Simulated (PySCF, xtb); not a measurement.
C3H10N2Si, SMILES NC/C=N/C[SiH3]. Other conformers were not sampled.

Harmonic wavenumbers (cm⁻¹) from xtb 6.7.1 with GFN2-xTB at its own minimum, in rising order: 45, 93, 111, 116, 232, 258, 311, 439, 468, 513, 566, 724, 763, 780, 784, 818, 849, 914, 953, 1068, 1091, 1113, 1137, 1172, 1229, 1245, 1300, 1358, 1456, 1460, 1564, 1746, 2251, 2260, 2301, 2829, 2840, 2859, 2922, 2961, 3387, 3418.

### Question
What does PBE-D3(BJ)/def2-SVP run with PySCF 2.14.0 give at its own minimum? (The exact figures need the calculation; the answer reports its results.)

### Answer
48, 96, 118, 141, 256, 267, 321, 461, 463, 508, 592, 712, 794, 815, 864, 879, 908, 915, 952, 1035, 1064, 1107, 1125, 1156, 1184, 1252, 1300, 1367, 1389, 1409, 1585, 1711, 2156, 2171, 2183, 2876, 2897, 2903, 2967, 2994, 3414, 3498. Paired by order, the mean absolute difference is 33 cm⁻¹ and the zero-point energies are 78.2 and 78.4 kcal/mol.
